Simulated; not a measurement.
# What Ba3PN (model cell, started as antiperovskite) distorts into, part 3 of 3

Aim: this structure of Ba3PN (model cell, started as antiperovskite) is to be tested for unstable modes, and one is followed downhill.

DFT PBEsol, scalar-relativistic, plane waves, PAW; PAW set soft_1.

So far. Step 5 (Energy along the mode, all amplitudes (two of the runs …): The lowest of the steps tried is at 0.22 Å, 4.85 meV/atom below the parent; the bottom of the well need not coincide with a step. Step 7 (The new phase in its own primitive cell): The largest force component left is 0.51 meV/Å and the pressure is 0.000 GPa, within the tolerances set. The cell now holds 30.51 Å³/atom. The relaxed cell has a = 5.147, c = 5.759 Å (conventional setting).

The structure was built from a prototype and need not be the compound's stable phase.

**8. Modes of the new phase, k-mesh 6×6×4, occupations fixed**

A relaxed structure may still be a saddle point, so its zone-centre modes are computed. The response to a homogeneous field gives the Born charges and the dielectric tensor.

Input file input.yaml:

```yaml
crystal:
  lattice:
    - [5.1466133557, 0.0, 0.0]
    - [0.0, 5.1466133557, 0.0]
    - [0.0, 0.0, 5.7589500554]
  atoms:
    - { symbol: P, position: [0.0, 0.0, 0.0830173842] }
    - { symbol: "N", position: [0.5, 0.5, 0.5604807848] }
    - { symbol: Ba, position: [0.5, 0.0, 0.4578212293] }
    - { symbol: Ba, position: [0.5, 0.5, 0.9797559313] }
    - { symbol: Ba, position: [0.0, 0.5, 0.4578212293] }
kpoints:
  mp_grid: { grid: [6, 6, 4] }
hamiltonian:
  xc: pbesol
  pseudopotentials: { kind: paw, paw: { folder: soft_1 }, xc_functional: pbe }
scf:
  occupations: { method: fixed }
output:
  eigenvalues: true
phonons:
  method: dfpt
  dielectric: true
  rigid_motions: translations
```

Run with:

```bash
$ dft run input.yaml --threads 4 --pin off --max-ram 16384MiB --backend cpu --events-out ev --progress --plain --runs-dir out
```

Numbers of over 12 decimals in the logs are rounded to 6 here.

The log of the run:

```text
[...]
Crystal: 5 atoms, lattice volume = 152.541 Å³
Basis set: ecut = 420 eV, 3011 PW (Γ), exchange–correlation on 72×72×80 points (8 copies of the dense FFT grid, shifted against one another)
Bands: 25, of which v1, the nominal top of the filled ones, is band 20 counted from 1 (19 counted from 0)
Symmetry: 8 space group operations
k-points: 76 of 144 (irreducible under 1 space group operation, time reversal used)
[...]
SCF iter   1: F=—  HF=-18710.955501 eV  |F-HF|=—  |Δ(HF+E_count)|=         —  Δρ=2.45e-2  dr2=2.26e0  ethr=3.10e-3  ⟨swp⟩=6.0  Hψ=8846  notcnv=0  defer=180
[...]
SCF iter  11: F=-18710.384766 eV  HF=-18710.384766 eV  |F-HF|=7.28e-12  |Δ(HF+E_count)|=  3.02e-10  Δρ=1.27e-7  dr2=4.99e-11  ethr=1.00e-12  ⟨swp⟩=16.0  Hψ=14631  notcnv=0
SCF 1 converged in 11 iterations: F = -18710.384766 eV  dr2 = 4.99e-11
[...]
DFPT response loops at Γ: preconditioner auto → Resta (q_TF=auto, 2.183 Å⁻¹)  ε∞=9.5 (no band partly filled); β = 1.00, the filter's whole step (`scf.mixing.beta` (0.50) is not read by the response loops at its default; to damp them type it under 1.00, their step now; it binds the ground state too); Broyden in place of MSR1
── the response to a field inside a basis, on 10×10×8 k-points: an SCF that follows is theirs, and a resumed run solves both again ──
Bands: 21, of which v1, the nominal top of the filled ones, is band 20 counted from 1 (19 counted from 0)
k-points: 60 of 800 (time reversal used)
[...]
Eigensolver: Dense (60 Hₖ)
SCF iter   1: F=—  HF=-18710.372897 eV  |F-HF|=—  |Δ(HF+E_count)|=         —  Δρ=1.15e-4  dr2=1.39e-5  ethr=1.00e-1
[...]
SCF iter   4: F=-18710.372900 eV  HF=-18710.372900 eV  |F-HF|=6.94e-9  |Δ(HF+E_count)|=   1.22e-7  Δρ=4.62e-6  dr2=3.96e-8  ethr=4.28e-9
SCF 1 converged in 4 iterations: F = -18710.372900 eV  dr2 = 3.96e-8
[...]
WARN: field response: ε∞ stands inside a basis, on 10×10×8 points; the force constants stand on the 6×6×4 k-mesh, whose period is 9.86 times the interband length at k = (0.0000, 0.0000, 0.0000), direct gap 0.813 eV, under 14: take them and everything formed from them as unconverged, and compare with a denser kpoints.mp_grid
SCF converged after 11 iterations
Free energy (F): -18710.384766 eV
[...]
Internal energy: -18710.384766 eV  (E = F + TS)
E sigma→0 (E₀):  -18710.384766 eV
Fermi energy:    8.132427 eV
[...]
--- Band table (eV; the first three rows and the last of 76) ---
  k-point 0: bands = [... 16 lower, 7.0159, 7.7387, 7.9834, 7.9834, 8.7966, 8.9037, 8.9632, 9.7567, ... 1 higher]
  k-point 1: bands = [... 16 lower, 7.0722, 7.0722, 7.9579, 7.9579, 9.0670, 9.2434, 9.3632, 10.5088, ... 1 higher]
  k-point 2: bands = [... 16 lower, 7.1047, 7.1047, 7.9663, 7.9663, 9.1919, 9.9506, 10.2371, 10.8782, ... 1 higher]
  k-point 75: bands = [... 16 lower, 6.3723, 7.3988, 7.3988, 7.5387, 9.9738, 10.3155, 10.3155, 10.5113, ... 1 higher]
--- Phonons (Γ-DFPT): 9 representative perturbations + reference, on 76 of 144 k-points (Σ response iterations 27) ---
  k mesh reduced under 1 symmetry operation, with k and −k counted as one. Each operation leaves every solved perturbation unchanged. A smaller set is not considered because the run solves the response to a homogeneous field
  ASR residual: 6.839e-5 → 0.000e0 eV/Å²; symmetrization residual: 1.087e-5 eV/Å²
  ASR residual per site (eV/Å²): 4.15e-5 6.84e-5 2.25e-5 5.32e-6 2.25e-5
[...]
ε∞ (high-frequency dielectric tensor):
        9.414328     0.000000    -0.000000
        0.000000     9.414328     0.000000
       -0.000000     0.000000     8.939624
  softest optical mode at Γ: -45.63 cm⁻¹; the repairs (sum rule, projections) moved no ω² at Γ by more than (2.12 cm⁻¹)²
  Born effective charges Z* (e; rows j = field, columns β = displacement):
    site 0:
        -3.50125    0.00000    0.00000
         0.00000   -3.50125    0.00000
         0.00000    0.00000   -2.98437
    site 1:
        -4.18510    0.00000   -0.00000
         0.00000   -4.18510    0.00000
        -0.00000    0.00000   -4.33539
    site 2:
         2.02512    0.00000   -0.00000
         0.00000    3.45873    0.00000
        -0.00000    0.00000    2.08213
    site 3:
         2.20249    0.00000   -0.00000
         0.00000    2.20249    0.00000
        -0.00000    0.00000    3.15548
    site 4:
         3.45873    0.00000   -0.00000
         0.00000    2.02512    0.00000
        -0.00000    0.00000    2.08213
  Z* charge neutrality: 2.462e-3 e pre-enforcement
  solved inside a basis spanned on kpoints, on 10×10×8 k-points, its susceptibility summed on 10×10×10: ε∞ is read to err by 4.2e-2, Z* by 2.3e-2 e (field_mesh: kpoints solves on kpoints); Z* is corrected for what the basis lacks
  optical modes at Γ without the LO–TO term, one row a degenerate level:
      ω (cm⁻¹)  modes    IR ((D/Å)²/amu)
        -45.63      2             1.5029
         50.01      1             0.0000
         77.54      2             8.9820
        109.75      2            20.3398
        124.13      1             5.6853
        138.04      1             4.3001
        173.24      2            52.1622
        361.07      1            30.7360
  optical modes at Γ + LO–TO along q̂ = [1.0000, 0.0000, 0.0000]:
      ω (cm⁻¹)  modes    IR ((D/Å)²/amu)
        -45.63      1             0.7514
        -42.59      1             0.0428
         50.01      1             0.0000
         77.54      1             4.4910
         84.77      1             0.1208
        109.75      1            10.1699
        124.13      1             5.6853
        129.30      1             0.6928
        138.04      1             4.3001
        173.24      1            26.0811
        292.44      1            40.6370
        361.07      1            30.7360
  optical modes at Γ + LO–TO along q̂ = [0.0000, 1.0000, 0.0000]:
      ω (cm⁻¹)  modes    IR ((D/Å)²/amu)
        -45.63      1             0.7514
        -42.59      1             0.0428
[...]
138.04      1             4.3001
        173.24      1            26.0811
        292.44      1            40.6370
        361.07      1            30.7360
  optical modes at Γ + LO–TO along q̂ = [0.0000, 0.0000, 1.0000]:
      ω (cm⁻¹)  modes    IR ((D/Å)²/amu)
        -45.63      2             1.5029
         50.01      1             0.0000
         77.54      2             8.9820
        109.75      2            20.3398
        131.08      1             0.1345
        167.10      1             4.3514
        173.24      2            52.1622
        428.28      1            36.2354
```

It took 1.9 min on 4 threads of Arm Neoverse V2, shared host; peak memory 1.7 GiB; 7.1 min of CPU time.

Numbers from this step:

| Property | Result |
| --- | --- |
| sum-rule residual before enforcement | 6.84e-5 eV/Å² |
| miss of the charge sum rule | 0.002462 e |
| estimated error of the dielectric tensor | 0.04152 |
| estimated error of the Born charges | 0.02328 e |
| point group | 4mm |
| highest optical mode at the zone centre (no LO-TO term) | 361.1 cm⁻¹ |
| lowest optical zone-centre mode | -45.63 cm⁻¹ |
| mean high-frequency dielectric constant | 9.256 |
| largest Born charge (third of the trace) | -4.235 e |
| top of the zone-centre spectrum with the field | 428.3 cm⁻¹ |

Patterns of degenerate modes are one choice out of their space. Modes at Γ, with each element's share of the kinetic energy (negative means imaginary):

```
mode  frequency (cm⁻¹)  symmetry  P %  N %  Ba %
   1             -45.6         E    9   13    79
   2             -45.6         E    9   13    79
   3               0.0  acoustic    7    3    90
   4               0.0  acoustic    7    3    90
   5               0.0  acoustic    7    3    90
   6              50.0        B1    0    0   100
   7              77.5         E    1   22    77
   8              77.5         E    1   22    77
   9             109.8         E   83    0    17
  10             109.8         E   83    0    17
  11             124.1        A1   39    2    59
  12             138.0        A1   54    0    46
  13             173.2         E    1   62    37
  14             173.2         E    1   62    37
  15             361.1        A1    1   95     5
```

Displacements in mode 2 (-45.6 cm⁻¹), the largest set to 1:
```
P1   0.00  0.55  0.00
N2  -0.01 -1.00  0.00
Ba3  0.00 -0.15  0.00
Ba4  0.00 -0.49  0.00
Ba5  0.00  0.61  0.00
```

Displacements in mode 15 (361.1 cm⁻¹), the largest set to 1:
```
P1   0.00  0.00 -0.05
N2   0.00  0.00  1.00
Ba3  0.00  0.00 -0.01
Ba4  0.00  0.00 -0.07
Ba5  0.00  0.00 -0.01
```

Optical modes at the zone centre, without and with the macroscopic field of the longitudinal modes; each column is sorted by frequency, so a row need not hold one and the same mode. Modes with and without the field, by row:

```csv
rank among optical modes,no field (cm⁻¹),"q along (1, 0, 0) (cm⁻¹)","q along (0, 0, 1) (cm⁻¹)"
1,-45.6,-45.6,-45.6
2,-45.6,-42.6,-45.6
3,50,50,50
4,77.5,77.5,77.5
5,77.5,84.8,77.5
6,109.8,109.8,109.8
7,109.8,124.1,109.8
8,124.1,129.3,131.1
9,138,138,167.1
10,173.2,173.2,173.2
11,173.2,292.4,173.2
12,361.1,361.1,428.3
```

Born charge (rows field, columns displacement) (e), principal values of the symmetric part by kind of site:

```csv
atom,atoms with these values,low,middle,high,mean
P1,1,-3.50,-3.50,-2.98,-3.33
N2,1,-4.34,-4.19,-4.19,-4.24
Ba3,2,2.03,2.08,3.46,2.52
Ba4,1,2.20,2.20,3.16,2.52
```

In full for Ba4:

```
2.20 0.00 0.00
0.00 2.20 0.00
0.00 0.00 3.16
```

High-frequency dielectric tensor:

```
9.41 0.00 0.00
0.00 9.41 0.00
0.00 0.00 8.94
```

Transverse modes; imaginary modes are left out. Lines of the infrared spectrum (strongest = 100):

```
position (cm⁻¹)  label  relative intensity
             50     B1                 0.0
             78      E                  17
            110      E                  39
            124     A1                  11
            138     A1                 8.2
            173      E                 100
            361     A1                  59
```

Before it was imposed, the acoustic sum rule was missed by 6.8e-5 eV/Å² and the charge sum rule by 0.0025 e. Small misses are needed for a sound result but don't prove that mesh and cutoff are converged. The lowest optical mode is imaginary, 45.6i cm⁻¹, so the energy falls along it.

The log warns of the k mesh: “the force constants stand on the 6×6×4 k-mesh, whose period is 9.86 times the interband length at k = (0.0000, 0.0000, 0.0000), direct gap 0.813 eV, under 14: take them and everything formed from them as unconverged”.

**9. Summary of results**

| Item | Value |
| --- | --- |
| unstable mode of the parent | q = (0, 0, 0), 227i cm⁻¹ |
| depth at the lowest point sampled | 4.85 meV/atom |
| largest atomic shift at that point | 0.22 Å |
| space group reached (within 0.01 Å) | P4mm |
| energy gained over the parent (first relaxation, on the mesh of the frozen mode) | 26.5 meV/atom |
| volume per atom, phase reached | 30.5 Å³ |
| gap on the k-mesh, phase reached | 0.664 eV |
| lowest optical zone-centre mode, phase reached | -45.6 cm⁻¹ |
| highest optical mode at the zone centre (no LO-TO term), phase reached | 361 cm⁻¹ |

**Reading.** Along this mode the structure falls into P4mm, 26.5 meV/atom below the parent. At the parent's cell the well is 4.854 meV/atom deep on the steps tried, with its lowest point at a shift of 0.22 Å. Relaxing atoms and cell changes the gain by +21.65 meV/atom against the lowest step (energies at zero smearing). Most of the total comes from this relaxation. The new phase still has an imaginary mode at the zone centre of its cell, so it is a saddle point on the way to a lower structure. Of the 6 patterns followed to their end from this parent, this one reaches the lowest energy. Another end point lies within 1 meV/atom; how such a difference moves with mesh and cutoff was not tested. Each path keeps the symmetry of its pattern, so a lower phase may lie along a pattern not tried. With the field response the log warns that the k mesh is coarse for the force constants too, so the frequencies may not be converged. With no gap, or one that is small against the smearing, the frequencies hang on the k mesh and the smearing, most of all near Kohn anomalies. Spin-orbit coupling is left out, which can matter for the heavy elements here. The PAW files were made for PBE and serve the other functionals too. The starting cell was built on a prototype and not taken from a measurement, so the phase need not exist.

[Logs are printed without paths, hosts, clocks, repeated set-up lines and the standing remarks that a program may print on its own settings, such as how far it seeks lower states.]

[Hosts, paths, dates, database ids (printed as entryN), source tags and the programs' standing remarks are cut or masked in the printed files.]
